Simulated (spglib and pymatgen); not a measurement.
```
CELL_PARAMETERS angstrom
      8.02639    -1.91047     0.00000
      8.02639     1.91047     0.00000
     -3.18878     0.00000     9.76717
ATOMIC_POSITIONS crystal
  Na 0.83190 0.83190 0.15830
  Na 0.16810 0.16810 0.84170
  Na 0.68730 0.68730 0.34310
  Na 0.31270 0.31270 0.65690
  Cu 0.51690 0.51690 0.88260
  Cu 0.48310 0.48310 0.11740
  Cu 0.09090 0.09090 0.50780
  Cu 0.90910 0.90910 0.49220
  Cu 0.08760 0.08760 0.08790
  Cu 0.91240 0.91240 0.91210
  Cu 0.47440 0.47440 0.36670
  Cu 0.52560 0.52560 0.63330
  S  0.65010 0.65010 0.04580
  S  0.34990 0.34990 0.95420
  S  0.02800 0.02800 0.27180
  S  0.97200 0.97200 0.72820
  S  0.66480 0.66480 0.61390
  S  0.33520 0.33520 0.38610
```

Compute the reciprocal basis b1, b2, b3 (a_i·b_j = 2π δ_ij).

rows in 1/Å:
```
 0.3914  -1.6444   0.1278
 0.3914   1.6444   0.1278
 0.0000   0.0000   0.6433
```

Zone volume 0.8281 Å⁻³.

Reduce the Γ-centred 6×6×3 Monkhorst–Pack mesh by symmetry and time reversal: how many points are left?

34 of 108.

The structure is the DFT-relaxed one (GGA, GGA+U or r2SCAN) of Materials Project entry mp-17625. (spglib and pymatgen; tolerance 0.01 Å.)
